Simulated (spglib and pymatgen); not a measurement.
Space group Cmce (No. 64); a = 16.040 Å, b = 9.499 Å, c = 17.430 Å, α = β = γ = 90.00°

```tsv
atom	site	symmetry	x	y	z
Ba	8d	2..	0.2157	0.0000	0.0000
Ba	8f	m..	0.0000	0.1751	0.4139
Yb	16g	1	0.1343	0.0120	0.2275
Sn	16g	1	0.1184	0.3160	0.0930
Sn	16g	1	0.2771	0.2352	0.1644
Sn	8f	m..	0.0000	0.2817	0.2203
Sn	8f	m..	0.0000	0.0649	0.0864
```

Q: Decompose the zone-centre vibrations into irreducible representations and say which are IR or Raman active.

A: Point group mmm, 40 atoms in the primitive cell, 120 modes. Γ = 16Ag + 14B1g + 14B2g + 16B3g + 13Au + 17B1u + 17B2u + 13B3u. Acoustic: B1u + B2u + B3u. IR active: 16B1u + 16B2u + 12B3u. Raman active: 16Ag + 14B1g + 14B2g + 16B3g. Silent: 13Au. (Labels as in phonopy's character tables, standard setting.)

Coordinates from mp-571479 of the Materials Project (computed, not measured). By spglib and pymatgen, symprec 0.01 Å.
